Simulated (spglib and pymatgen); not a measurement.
```cif
data_F24Na4Rb8Y4
_chemical_formula_sum 'Rb8 Na4 Y4 F24'
_space_group_name_H-M_alt 'Fm-3m'
_space_group_IT_number 225
_space_group_name_Hall '-F 4 2 3'
_cell_length_a 9.02685
_cell_length_b 9.02685
_cell_length_c 9.02685
_cell_angle_alpha 90.000
_cell_angle_beta 90.000
_cell_angle_gamma 90.000
loop_
_atom_site_label
_atom_site_type_symbol
_atom_site_symmetry_multiplicity
_atom_site_Wyckoff_symbol
_atom_site_fract_x
_atom_site_fract_y
_atom_site_fract_z
_atom_site_occupancy
Rb1 Rb 8 c 0.25000 0.25000 0.25000 1
Na1 Na 4 b 0.50000 0.50000 0.50000 1
Y1 Y 4 a 0.00000 0.00000 0.00000 1
F1 F 24 e 0.00000 0.00000 0.24250 1
```

List the strongest reflections for Cu Kα1 radiation (λ = 1.54056 Å).

Simulated powder pattern, Cu Kα1, λ = 1.54056 Å (kinematic, ideal powder, no thermal factors, no anomalous dispersion; the 30 strongest lines at most, above 1 %, up to 2θ = 90°):

```
2θ (°)  I/Imax (%)          hkl
------  ----------  -----------
17.00           19        (111)
27.93          100        (220)
32.88          8.6        (311)
34.39           20        (222)
39.92           50        (400)
43.67          3.2        (331)
49.42           42        (422)
52.64          3.8  (511)+(333)
57.73           31        (440)
60.64          3.7        (531)
65.32           18        (620)
68.05          1.1        (533)
68.95          5.5        (622)
72.48          9.7        (444)
75.09          2.1  (551)+(711)
79.37           21        (642)
81.91          2.0  (731)+(553)
86.10          4.5        (800)
```

The structure is the DFT-relaxed one (GGA, GGA+U or r2SCAN) of Materials Project entry mp-13926. Worked out with spglib and pymatgen to 0.01 Å.
